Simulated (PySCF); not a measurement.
Stepwise substitution at one centre (Si Br-OH). Isolated molecules, 0 K electronic values unless said otherwise. One relaxed conformer stands for each flexible species; it need not be the lowest. Strings in code marks are SMILES.

The HOMO from two functionals at the same geometries (PBE0-D4/def2-TZVP), both in PySCF: PBE-D3(BJ)/def2-TZVP and B3LYP-D3(BJ)/def2-TZVP. B3LYP has the VWN-RPA correlation part, as in Gaussian. 

```json
[
 {"species": "0 of 4 Br replaced by OH (`Br[Si](Br)(Br)Br`)", "PBE-D3(BJ)/def2-TZVP (eV)": "-7.40", "B3LYP-D3(BJ)/def2-TZVP (eV)": "-8.41"},
 {"species": "1 of 4 Br replaced by OH (`O[Si](Br)(Br)Br` (H–O–Si–Br torsion 180°))", "PBE-D3(BJ)/def2-TZVP (eV)": "-7.23", "B3LYP-D3(BJ)/def2-TZVP (eV)": "-8.24"},
 {"species": "2 of 4 Br replaced by OH", "PBE-D3(BJ)/def2-TZVP (eV)": "-7.12", "B3LYP-D3(BJ)/def2-TZVP (eV)": "-8.16"},
 {"species": "3 of 4 Br replaced by OH", "PBE-D3(BJ)/def2-TZVP (eV)": "-7.16", "B3LYP-D3(BJ)/def2-TZVP (eV)": "-8.27"},
 {"species": "4 of 4 Br replaced by OH (`O[Si](O)(O)O`)", "PBE-D3(BJ)/def2-TZVP (eV)": "-7.33", "B3LYP-D3(BJ)/def2-TZVP (eV)": "-8.83"}
]
```

Over these rows, drawn at random from the members with no instability flagged (it was tested for open shells, ions and some series alone), PBE minus B3LYP-D3(BJ): mean +1.13 eV, from +1.01 eV to +1.50 eV.
